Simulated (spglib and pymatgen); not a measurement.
La3Ni2O7 in Cmcm

```cif
data_La12Ni8O28
_chemical_formula_sum 'La12 Ni8 O28'
_space_group_name_H-M_alt 'Cmcm'
_space_group_IT_number 63
_space_group_name_Hall '-C 2c 2'
_cell_length_a 20.31298
_cell_length_b 5.60627
_cell_length_c 5.45709
_cell_angle_alpha 90.000
_cell_angle_beta 90.000
_cell_angle_gamma 90.000
loop_
_atom_site_label
_atom_site_type_symbol
_atom_site_symmetry_multiplicity
_atom_site_Wyckoff_symbol
_atom_site_fract_x
_atom_site_fract_y
_atom_site_fract_z
_atom_site_occupancy
La1 La 8 g 0.18029 0.23628 0.25000 1
La2 La 4 c 0.00000 0.24937 0.25000 1
Ni1 Ni 8 g 0.40255 0.24704 0.25000 1
O1 O 8 e 0.08538 0.00000 0.00000 1
O2 O 8 e 0.38827 0.00000 0.00000 1
O3 O 8 g 0.29516 0.30782 0.25000 1
O4 O 4 c 0.00000 0.67361 0.25000 1
```

Task: How many optical modes are there at Γ, of which symmetry, and which show in IR and Raman spectra?

Result: Point group mmm, 24 atoms in the primitive cell, 72 modes. Γ = 10Ag + 12B1g + 7B2g + 7B3g + 5Au + 9B1u + 12B2u + 10B3u. Acoustic: B1u + B2u + B3u. IR active: 8B1u + 11B2u + 9B3u. Raman active: 10Ag + 12B1g + 7B2g + 7B3g. Silent: 5Au. (Labels as in phonopy's character tables, standard setting.)

The structure is the DFT-relaxed one (GGA, GGA+U or r2SCAN) of Materials Project entry mp-18926. Worked out with spglib and pymatgen to 0.01 Å.
